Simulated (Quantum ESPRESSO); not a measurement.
# RbGeF3 (cubic perovskite type): gap and tunnelling decay against the lattice constant, part 2 of 4

Aim: the equilibrium lattice constant of RbGeF3 (cubic perovskite type), and how gap and tunnelling decay along [001] change around it.

Quantum ESPRESSO 7.5; plane-wave DFT, PBE, GBRV ultrasoft pseudopotentials.

So far: The starting structure; Self-consistent run, a = 4.201 Å.

The structure was built from a prototype and need not be the compound's stable phase.

## (3) Complex bands with pwcond.x, a = 4.201 Å

Level of this step: complex band structure by pwcond; plane-wave DFT, PBE, GBRV ultrasoft pseudopotentials (Quantum ESPRESSO).

ikind = 0 solves one period of the crystal for all kz, real and complex, at each energy and k across. ewind and epsproj trim the two-dimensional plane-wave basis; nz1 sets the subslabs.

a0.cbs.in reads:

```
&inputcond
  outdir = './out'
  prefixl = 'a0.scf'
  band_file = 'a0.cbs'
  ikind = 0
  ewind = 4.0
  epsproj = 1e-05
  nz1 = 7
  energy0 = 9.45
  denergy = -0.35
/
3
  0.00000000 0.00000000 1.00000000
  0.50000000 0.00000000 1.00000000
  0.50000000 0.50000000 1.00000000
31
```

Launch:

```
OMP_NUM_THREADS=1 mpirun -n 2 pwcond.x -in a0.cbs.in > a0.cbs.out
```

The program printed:

```text
[banner, memory and clock lines left out]
Program PWCOND v.7.5 starts

          URL

     ./out/a0.scf.save/

     IMPORTANT: XC functional enforced from input :
     Exchange-correlation= PBE
                           (   1   4   3   4   0   0   0)
     Any further DFT definition will be discarded
     Please, verify this is what you really want

     Check: negative core charge=   -0.000001

     negative rho (up, down):  6.956E-02 0.000E+00
     Reading collected, re-writing distributed wavefunctions

===== INPUT FILE containing the left lead =====

     GEOMETRY:

     lattice parameter (alat)  =       7.9387  a.u.
     the volume                =     500.3278 (a.u.)^3
     the cross section         =      63.0236 (a.u.)^2
     l of the unit cell        =       1.0000 (alat)
     number of atoms/cell      =            5
     number of atomic types    =            3

     crystal axes: (cart. coord. in units of alat)
               a(1) = (  1.0000  0.0000  0.0000 )
               a(2) = (  0.0000  1.0000  0.0000 )
               a(3) = (  0.0000  0.0000  1.0000 )

   Cartesian axes

     site n.     atom                  positions (alat units)
          1        Rb     tau(  1)=(  0.0000  0.0000  1.0000  )
          2        F      tau(  2)=(  0.5000  0.5000  1.0000  )
          3        Ge     tau(  3)=(  0.5000  0.5000  0.5000  )
          4        F      tau(  4)=(  0.5000  0.0000  0.5000  )
          5        F      tau(  5)=(  0.0000  0.5000  0.5000  )

     nr1s                      =           32
     nr2s                      =           32
     nr3s                      =           32
     nr1sx                     =           32
     nr2sx                     =           32
     nr3sx                     =           32
     nr1                       =           36
     nr2                       =           36
     nr3                       =           36
     nr1x                      =           36
     nr2x                      =           36
     nr3x                      =           36

 _______________________________
  Radii of nonlocal spheres:

     type       ibeta     ang. mom.          radius (alat units)
       Rb         1         0                    0.2792
       Rb         2         0                    0.2792
       Rb         3         1                    0.2792
       Rb         4         1                    0.2792
       Rb         5         2                    0.2792
       Rb         6         2                    0.2792
       F          1         0                    0.1779
       F          2         0                    0.1779
       F          3         1                    0.1779
       F          4         1                    0.1779
       Ge         1         0                    0.2546
       Ge         2         0                    0.2546
       Ge         3         1                    0.2546
       Ge         4         1                    0.2546
       Ge         5         2                    0.2546
       Ge         6         2                    0.2546
----- General information -----

----- Complex band structure calculation -----

     nrx                       =           32
     nry                       =           32
     nz1                       =            7

     energy0               =         9.4E+00
     denergy               =        -3.5E-01
     nenergy               =         31
     ecut2d                =         4.0E+01
     ewind                 =         4.0E+00
     epsproj               =         1.0E-05

     number of k_|| points=    3
                       cryst. coord.
        k(    1) = (   0.0000000   0.0000000), wk =   0.3333333
        k(    2) = (   0.5000000   0.0000000), wk =   0.3333333
        k(    3) = (   0.5000000   0.5000000), wk =   0.3333333
----- Information about left lead -----

     nocros                   =           26
     noins                    =           34
     norb                     =           86
     norbf                    =           86
     nrz                      =           32

      iorb      type   ibeta   ang. mom.   m       position (alat)
        1        1       1        0        1   taunew(   1)=(  0.0000  0.0000  0.0000)
        2        1       2        0        1   taunew(   2)=(  0.0000  0.0000  0.0000)
        3        1       3        1        1   taunew(   3)=(  0.0000  0.0000  0.0000)
        4        1       3        1        2   taunew(   4)=(  0.0000  0.0000  0.0000)
        5        1       3        1        3   taunew(   5)=(  0.0000  0.0000  0.0000)
        6        1       4        1        1   taunew(   6)=(  0.0000  0.0000  0.0000)
        7        1       4        1        2   taunew(   7)=(  0.0000  0.0000  0.0000)
        8        1       4        1        3   taunew(   8)=(  0.0000  0.0000  0.0000)
        9        1       5        2        1   taunew(   9)=(  0.0000  0.0000  0.0000)
       10        1       5        2        2   taunew(  10)=(  0.0000  0.0000  0.0000)
       11        1       5        2        3   taunew(  11)=(  0.0000  0.0000  0.0000)
       12        1       5        2        4   taunew(  12)=(  0.0000  0.0000  0.0000)
       13        1       5        2        5   taunew(  13)=(  0.0000  0.0000  0.0000)
       14        1       6        2        1   taunew(  14)=(  0.0000  0.0000  0.0000)
       15        1       6        2        2   taunew(  15)=(  0.0000  0.0000  0.0000)
       16        1       6        2        3   taunew(  16)=(  0.0000  0.0000  0.0000)
       17        1       6        2        4   taunew(  17)=(  0.0000  0.0000  0.0000)
       18        1       6        2        5   taunew(  18)=(  0.0000  0.0000  0.0000)
       19        2       1        0        1   taunew(  19)=(  0.5000  0.5000  0.0000)
       20        2       2        0        1   taunew(  20)=(  0.5000  0.5000  0.0000)
       21        2       3        1        1   taunew(  21)=(  0.5000  0.5000  0.0000)
       22        2       3        1        2   taunew(  22)=(  0.5000  0.5000  0.0000)
       23        2       3        1        3   taunew(  23)=(  0.5000  0.5000  0.0000)
       24        2       4        1        1   taunew(  24)=(  0.5000  0.5000  0.0000)
       25        2       4        1        2   taunew(  25)=(  0.5000  0.5000  0.0000)
       26        2       4        1        3   taunew(  26)=(  0.5000  0.5000  0.0000)
       27        3       1        0        1   taunew(  27)=(  0.5000  0.5000  0.5000)
       28        3       2        0        1   taunew(  28)=(  0.5000  0.5000  0.5000)
       29        3       3        1        1   taunew(  29)=(  0.5000  0.5000  0.5000)
       30        3       3        1        2   taunew(  30)=(  0.5000  0.5000  0.5000)
       31        3       3        1        3   taunew(  31)=(  0.5000  0.5000  0.5000)
       32        3       4        1        1   taunew(  32)=(  0.5000  0.5000  0.5000)
       33        3       4        1        2   taunew(  33)=(  0.5000  0.5000  0.5000)
       34        3       4        1        3   taunew(  34)=(  0.5000  0.5000  0.5000)
       35        3       5        2        1   taunew(  35)=(  0.5000  0.5000  0.5000)
       36        3       5        2        2   taunew(  36)=(  0.5000  0.5000  0.5000)
       37        3       5        2        3   taunew(  37)=(  0.5000  0.5000  0.5000)
       38        3       5        2        4   taunew(  38)=(  0.5000  0.5000  0.5000)
       39        3       5        2        5   taunew(  39)=(  0.5000  0.5000  0.5000)
       40        3       6        2        1   taunew(  40)=(  0.5000  0.5000  0.5000)
       41        3       6        2        2   taunew(  41)=(  0.5000  0.5000  0.5000)
       42        3       6        2        3   taunew(  42)=(  0.5000  0.5000  0.5000)
       43        3       6        2        4   taunew(  43)=(  0.5000  0.5000  0.5000)
       44        3       6        2        5   taunew(  44)=(  0.5000  0.5000  0.5000)
       45        2       1        0        1   taunew(  45)=(  0.5000  0.0000  0.5000)
       46        2       2        0        1   taunew(  46)=(  0.5000  0.0000  0.5000)
       47        2       3        1        1   taunew(  47)=(  0.5000  0.0000  0.5000)
       48        2       3        1        2   taunew(  48)=(  0.5000  0.0000  0.5000)
       49        2       3        1        3   taunew(  49)=(  0.5000  0.0000  0.5000)
       50        2       4        1        1   taunew(  50)=(  0.5000  0.0000  0.5000)
       51        2       4        1        2   taunew(  51)=(  0.5000  0.0000  0.5000)
       52        2       4        1        3   taunew(  52)=(  0.5000  0.0000  0.5000)
       53        2       1        0        1   taunew(  53)=(  0.0000  0.5000  0.5000)
       54        2       2        0        1   taunew(  54)=(  0.0000  0.5000  0.5000)
       55        2       3        1        1   taunew(  55)=(  0.0000  0.5000  0.5000)
       56        2       3        1        2   taunew(  56)=(  0.0000  0.5000  0.5000)
       57        2       3        1        3   taunew(  57)=(  0.0000  0.5000  0.5000)
       58        2       4        1        1   taunew(  58)=(  0.0000  0.5000  0.5000)
       59        2       4        1        2   taunew(  59)=(  0.0000  0.5000  0.5000)
       60        2       4        1        3   taunew(  60)=(  0.0000  0.5000  0.5000)
       61        1       1        0        1   taunew(  61)=(  0.0000  0.0000  1.0000)
       62        1       2        0        1   taunew(  62)=(  0.0000  0.0000  1.0000)
       63        1       3        1        1   taunew(  63)=(  0.0000  0.0000  1.0000)
       64        1       3        1        2   taunew(  64)=(  0.0000  0.0000  1.0000)
       65        1       3        1        3   taunew(  65)=(  0.0000  0.0000  1.0000)
       66        1       4        1        1   taunew(  66)=(  0.0000  0.0000  1.0000)
       67        1       4        1        2   taunew(  67)=(  0.0000  0.0000  1.0000)
       68        1       4        1        3   taunew(  68)=(  0.0000  0.0000  1.0000)
       69        1       5        2        1   taunew(  69)=(  0.0000  0.0000  1.0000)
       70        1       5        2        2   taunew(  70)=(  0.0000  0.0000  1.0000)
       71        1       5        2        3   taunew(  71)=(  0.0000  0.0000  1.0000)
       72        1       5        2        4   taunew(  72)=(  0.0000  0.0000  1.0000)
       73        1       5        2        5   taunew(  73)=(  0.0000  0.0000  1.0000)
       74        1       6        2        1   taunew(  74)=(  0.0000  0.0000  1.0000)
       75        1       6        2        2   taunew(  75)=(  0.0000  0.0000  1.0000)
       76        1       6        2        3   taunew(  76)=(  0.0000  0.0000  1.0000)
       77        1       6        2        4   taunew(  77)=(  0.0000  0.0000  1.0000)
       78        1       6        2        5   taunew(  78)=(  0.0000  0.0000  1.0000)
       79        2       1        0        1   taunew(  79)=(  0.5000  0.5000  1.0000)
       80        2       2        0        1   taunew(  80)=(  0.5000  0.5000  1.0000)
       81        2       3        1        1   taunew(  81)=(  0.5000  0.5000  1.0000)
       82        2       3        1        2   taunew(  82)=(  0.5000  0.5000  1.0000)
       83        2       3        1        3   taunew(  83)=(  0.5000  0.5000  1.0000)
       84        2       4        1        1   taunew(  84)=(  0.5000  0.5000  1.0000)
       85        2       4        1        2   taunew(  85)=(  0.5000  0.5000  1.0000)
       86        2       4        1        3   taunew(  86)=(  0.5000  0.5000  1.0000)
 ngper, shell number =          193          29
 ngper, n2d =          193         142
---  E-Ef =    9.4500000  k =    0.0000000   0.0000000
---  ie =          1  ik =          1
 Nchannels of the left tip =            1
 Right moving states:
   k1(2pi/a)   k2(2pi/a)   E-Ef (eV)
  -0.4586321  -0.0000000   9.4500000
 Left moving states:
   k1(2pi/a)   k2(2pi/a)   E-Ef (eV)
   0.4586321  -0.0000000   9.4500000

---  E-Ef =    9.1000000  k =    0.0000000   0.0000000
---  ie =          2  ik =          1
 Nchannels of the left tip =            0
 Right moving states:
   k1(2pi/a)   k2(2pi/a)   E-Ef (eV)
 Left moving states:
   k1(2pi/a)   k2(2pi/a)   E-Ef (eV)
[... further energies and points left out ...]
---  E-Ef =   -0.7000000  k =    0.5000000   0.5000000
---  ie =         30  ik =          3
 Nchannels of the left tip =            1
 Right moving states:
   k1(2pi/a)   k2(2pi/a)   E-Ef (eV)
   0.3437029  -0.0000000  -0.7000000
 Left moving states:
   k1(2pi/a)   k2(2pi/a)   E-Ef (eV)
  -0.3437029  -0.0000000  -0.7000000

---  E-Ef =   -1.0500000  k =    0.5000000   0.5000000
---  ie =         31  ik =          3
 Nchannels of the left tip =            1
 Right moving states:
   k1(2pi/a)   k2(2pi/a)   E-Ef (eV)
   0.2653610  -0.0000000  -1.0500000
 Left moving states:
   k1(2pi/a)   k2(2pi/a)   E-Ef (eV)
  -0.2653610  -0.0000000  -1.0500000

Note: The following floating-point exceptions are signalling: IEEE_UNDERFLOW_FLAG IEEE_DENORMAL
Note: The following floating-point exceptions are signalling: IEEE_UNDERFLOW_FLAG IEEE_DENORMAL
```

Elapsed: 1.8 min, on 2 MPI ranks of Intel Xeon Platinum 8488C (Sapphire Rapids), shared host; peak memory 0.18 GiB; 3.6 min of CPU time.

K across = (0, 0) in the cell's reciprocal vectors; values within 0.0025 1/Å of each other count once, columns are sorted by size at each energy, a dash where no further value was kept. The Im kz of the slowest decaying states by energy, zero at the highest filled level of the SCF mesh:

| energy (eV) | decay 1 (Å⁻¹) | decay 2 (Å⁻¹) | decay 3 (Å⁻¹) |
| --- | --- | --- | --- |
| -1.05 | 0.284 | 0.604 | 0.778 |
| -0.70 | 0.288 | 0.586 | 0.762 |
| -0.35 | 0.287 | 0.566 | 0.743 |
| 0.00 | 0.282 | 0.543 | 0.721 |
| 0.35 | 0.271 | 0.518 | 0.697 |
| 0.70 | 0.253 | 0.491 | 0.67 |
| 1.05 | 0.226 | 0.46 | 0.64 |
| 1.40 | 0.186 | 0.425 | 0.604 |
| 1.75 | 0.114 | 0.385 | 0.564 |
| 2.10 | 0.339 | 0.516 | 0.583 |
| 2.45 | 0.282 | 0.459 | 0.528 |
| 2.80 | 0.201 | 0.385 | 0.457 |
| 3.15 | 0.031 | 0.28 | 0.346 |
| 3.50 | 0.235 | 0.776 | 0.882 |
| 3.85 | 0.283 | 0.648 | 0.819 |
| 4.20 | 0.294 | 0.485 | 0.751 |
| 4.55 | 0.094 | 0.232 | 0.285 |
| 4.90 | 0.255 | 0.258 | 0.585 |
| 5.25 | 0.183 | 0.334 | 0.476 |
| 5.60 | 0.325 | 0.383 | 1.36 |
| 5.95 | 0.193 | 0.207 | 0.418 |
| 6.30 | 0.29 | 0.293 | 0.445 |
| 6.65 | 0.339 | 0.349 | 0.464 |
| 7.00 | 0.037 | 0.209 | 0.368 |
| 7.35 | 0.083 | 0.269 | 0.387 |
| 7.70 | 0.101 | 0.293 | 0.399 |
| 8.05 | 0.106 | 0.296 | 0.405 |
| 8.40 | 0.101 | 0.284 | 0.408 |
| 8.75 | 0.086 | 0.11 | 0.259 |
| 9.10 | 0.051 | 0.135 | 0.217 |
| 9.45 | 0.115 | 0.148 | 0.392 |

K across = (1/2, 0) in the cell's reciprocal vectors; values within 0.0025 1/Å of each other count once, columns are sorted by size at each energy, a dash where no further value was kept. Im kz of the slowest decaying states against energy, zero at the highest filled level of the SCF mesh:

| energy (eV) | decay 1 (Å⁻¹) | decay 2 (Å⁻¹) | decay 3 (Å⁻¹) |
| --- | --- | --- | --- |
| -1.05 | 0.169 | 0.745 | 0.848 |
| -0.70 | 0.204 | 0.718 | 0.831 |
| -0.35 | 0.223 | 0.688 | 0.81 |
| 0.00 | 0.232 | 0.654 | 0.785 |
| 0.35 | 0.232 | 0.616 | 0.756 |
| 0.70 | 0.224 | 0.572 | 0.721 |
| 1.05 | 0.208 | 0.518 | 0.679 |
| 1.40 | 0.181 | 0.442 | 0.624 |
| 1.75 | 0.136 | 0.301 | 0.543 |
| 2.10 | 0.015 | 0.266 | 0.706 |
| 2.45 | 0.445 | 0.649 | 0.716 |
| 2.80 | 0.505 | 0.585 | 0.68 |
| 3.15 | 0.516 | 0.534 | 0.641 |
| 3.50 | 0.44 | 0.546 | 0.598 |
| 3.85 | 0.355 | 0.544 | 0.55 |
| 4.55 | 0.432 | 0.49 | 0.557 |
| 4.90 | 0.164 | 0.355 | 0.379 |
| 5.25 | 0.223 | 0.249 | 0.422 |
| 5.60 | 0.166 | 0.306 | 0.365 |
| 5.95 | 0.269 | 0.313 | 0.349 |
| 6.30 | 0.073 | 0.156 | 0.381 |
| 6.65 | 0.406 | 0.467 | 0.608 |
| 7.00 | 0.107 | 0.292 | 0.423 |
| 7.35 | 0.339 | 0.355 | 0.452 |
| 7.70 | 0.326 | 0.371 | 0.455 |
| 8.05 | 0.024 | 0.277 | 0.365 |
| 8.40 | 0.124 | 0.344 | 0.463 |
| 8.75 | 0.009 | 0.075 | 0.228 |
| 9.10 | 0.088 | 0.258 | 0.278 |
| 9.45 | 0.062 | 0.071 | 0.182 |

K across = (1/2, 1/2) in the cell's reciprocal vectors; values within 0.0025 1/Å of each other count once, columns are sorted by size at each energy, a dash where no further value was kept. The Im kz of the slowest decaying states by energy, zero at the highest filled level of the SCF mesh:

| energy (eV) | decay 1 (Å⁻¹) | decay 2 (Å⁻¹) | decay 3 (Å⁻¹) |
| --- | --- | --- | --- |
| -1.05 | 0.555 | 1.06 | 1.06 |
| -0.70 | 0.518 | 1.02 | 1.08 |
| -0.35 | 0.473 | 0.976 | 1.09 |
| 0.00 | 0.416 | 0.934 | 1.10 |
| 0.35 | 0.081 | 0.341 | 0.892 |
| 0.70 | 0.071 | 0.225 | 0.851 |
| 1.05 | 0.81 | 1.09 | 1.10 |
| 1.40 | 0.769 | 1.08 | 1.09 |
| 1.75 | 0.727 | 1.07 | 1.10 |
| 2.10 | 0.684 | 1.05 | 1.06 |
| 2.45 | 0.219 | 0.639 | 1.03 |
| 2.80 | 0.29 | 0.591 | 1.01 |
| 3.15 | 0.333 | 0.541 | 0.988 |
| 3.50 | 0.36 | 0.485 | 0.964 |
| 3.85 | 0.375 | 0.424 | 0.939 |
| 4.55 | 0.259 | 0.378 | 0.883 |
| 4.90 | 0.061 | 0.104 | 0.366 |
| 5.25 | 0.079 | 0.344 | 0.82 |
| 5.60 | 0.305 | 0.785 | 0.899 |
| 5.95 | 0.239 | 0.746 | 0.869 |
| 6.30 | 0.071 | 0.703 | 0.832 |
| 6.65 | 0.655 | 0.787 | 0.79 |
| 7.00 | 0.598 | 0.722 | 0.744 |
| 7.35 | 0.199 | 0.214 | 0.525 |
| 7.70 | 0.074 | 0.392 | 0.42 |
| 8.05 | 0.175 | 0.421 | 0.469 |
| 8.40 | 0.005 | 0.159 | 0.495 |
| 8.75 | 0.261 | 0.345 | 0.61 |
| 9.10 | 0.355 | 0.483 | 0.668 |
| 9.45 | 0.396 | 0.582 | 0.716 |

## (4) SCF with pw.x, a = 4.335 Å

a1.scf.in reads:

```
&control
  prefix = 'a1.scf'
  outdir = './out'
  pseudo_dir = './pseudo'
  calculation = 'scf'
  tprnfor = .true.
/
&system
  ibrav = 0
  nat = 5
  ntyp = 3
  ecutwfc = 40
  ecutrho = 200
  occupations = 'fixed'
  nbnd = 26
/
&electrons
  conv_thr = 1e-09
  mixing_beta = 0.6
  electron_maxstep = 120
/
ATOMIC_SPECIES
  Rb  85.4678  rb_pbe_v1.uspp.F.UPF
  F   18.9984  f_pbe_v1.4.uspp.F.UPF
  Ge  72.6300  ge_pbe_v1.4.uspp.F.UPF
CELL_PARAMETERS angstrom
  4.33500000000000 0.00000000000000 0.00000000000000
  0.00000000000000 4.33500000000000 0.00000000000000
  0.00000000000000 0.00000000000000 4.33500000000000
ATOMIC_POSITIONS crystal
  Rb  0.000000000000 0.000000000000 0.000000000000
  F   0.500000000000 0.500000000000 0.000000000000
  Ge  0.500000000000 0.500000000000 0.500000000000
  F   0.500000000000 0.000000000000 0.500000000000
  F   0.000000000000 0.500000000000 0.500000000000
K_POINTS automatic
  6 6 6 0 0 0
```

Launch:

```
OMP_NUM_THREADS=1 mpirun -n 2 pw.x -nk 2 -in a1.scf.in > a1.scf.out
```

The program printed:

```text
[banner, memory and clock lines left out]
Program PWSCF v.7.5 starts
[...]
Message from routine setup:
[...]
number of electrons       =        44.00
     number of Kohn-Sham states=           26
     kinetic-energy cutoff     =      40.0000  Ry
     charge density cutoff     =     200.0000  Ry
[...]
number of k points=    20
[...]
Dense  grid:    26145 G-vectors     FFT dimensions: (  40,  40,  40)
[...]
negative rho (up, down):  7.096E-02 0.000E+00
     Starting wfcs are   31 randomized atomic wfcs
[...]
negative rho (up, down):  7.025E-02 0.000E+00
[...]
estimated scf accuracy    <       0.41040422 Ry
[...]
negative rho (up, down):  7.064E-02 0.000E+00
[...]
estimated scf accuracy    <       0.27450726 Ry
[...]
negative rho (up, down):  7.100E-02 0.000E+00
[...]
estimated scf accuracy    <       0.00321659 Ry
[...]
negative rho (up, down):  7.107E-02 0.000E+00
[...]
estimated scf accuracy    <       0.00022233 Ry
[...]
negative rho (up, down):  7.103E-02 0.000E+00
[...]
estimated scf accuracy    <       0.00000863 Ry
[...]
negative rho (up, down):  7.101E-02 0.000E+00
[...]
estimated scf accuracy    <       0.00000052 Ry
[...]
negative rho (up, down):  7.100E-02 0.000E+00
[...]
estimated scf accuracy    <       0.00000002 Ry
[...]
negative rho (up, down):  7.100E-02 0.000E+00
[...]
highest occupied, lowest unoccupied level (ev):     7.5744    9.0715
!    total energy              =    -413.03042173 Ry
     estimated scf accuracy    <          1.8E-10 Ry
[...]
one-electron contribution =    -235.08004901 Ry
     hartree contribution      =     147.82775434 Ry
     xc contribution           =     -99.58512339 Ry
     ewald contribution        =    -226.19300366 Ry
     convergence has been achieved in   8 iterations
     negative rho (up, down):  7.100E-02 0.000E+00
[...]
Total force =     0.000000     Total SCF correction =     0.000000
[...]
```

The job ended after 9.6 s (2 MPI ranks; peak memory 0.23 GiB).

Read from the output:

* free energy: -5619.5652 eV
* valence top, on the run's zero: 7.574 eV
* conduction bottom, on the run's zero: 9.072 eV
* gap by band count: 1.497 eV

(Continued in part 3 of 4.)

[Logs are printed without paths, hosts, clocks, repeated set-up lines and the standing remarks that a program may print on its own settings, such as how far it seeks lower states.]

[Hosts, paths, dates, database ids (printed as entryN), source tags and the programs' standing remarks are cut or masked in the printed files.]

[Maps of the electrostatic potential energy from the unnamed code leave out the sawtooth potential of an applied field or a dipole correction, so their vacuum need not be flat; planar profiles and work functions include it.]
